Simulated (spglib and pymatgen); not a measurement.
LiMn2N3: a form to analyse

Here is the system:

```
CELL_PARAMETERS angstrom
      4.72578    -2.74279     0.00000
      4.72578     2.74279     0.00000
      0.00000     0.00000     4.95189
ATOMIC_POSITIONS crystal
  Li 0.66556 0.33444 0.03887
  Li 0.33444 0.66556 0.53887
  Mn 0.33070 0.00740 0.01039
  Mn 0.66930 0.99260 0.51039
  Mn 0.99260 0.66930 0.01039
  Mn 0.00740 0.33070 0.51039
  N  0.33741 0.04319 0.64403
  N  0.66259 0.95681 0.14403
  N  0.95681 0.66259 0.64403
  N  0.04319 0.33741 0.14403
  N  0.71928 0.28072 0.58027
  N  0.28072 0.71928 0.08027
```

Problem. What is the symmetry of this crystal? Give space group, standard cell and sites.

Solution. Orthorhombic, point group mm2, Pearson symbol oS24; the primitive cell holds 12 atoms. Sites, in one of the equivalent choices of origin:

Space group Cmc2₁ (No. 36); a = 9.4516 Å, b = 5.4856 Å, c = 4.9519 Å, α = β = γ = 90.00°

```json
[
 {"atom": "Li", "site": "4a", "symmetry": "m..", "x": "0.0000", "y": "0.3344", "z": "0.4611"},
 {"atom": "Mn", "site": "8b", "symmetry": "1", "x": "0.3310", "y": "0.3384", "z": "0.4896"},
 {"atom": "N", "site": "8b", "symmetry": "1", "x": "0.1903", "y": "0.1471", "z": "0.3560"},
 {"atom": "N", "site": "4a", "symmetry": "m..", "x": "0.0000", "y": "0.7193", "z": "0.4197"}
]
```

Coordinates from mp-1245623 of the Materials Project (computed, not measured). Analysis: spglib and pymatgen, 0.01 Å.
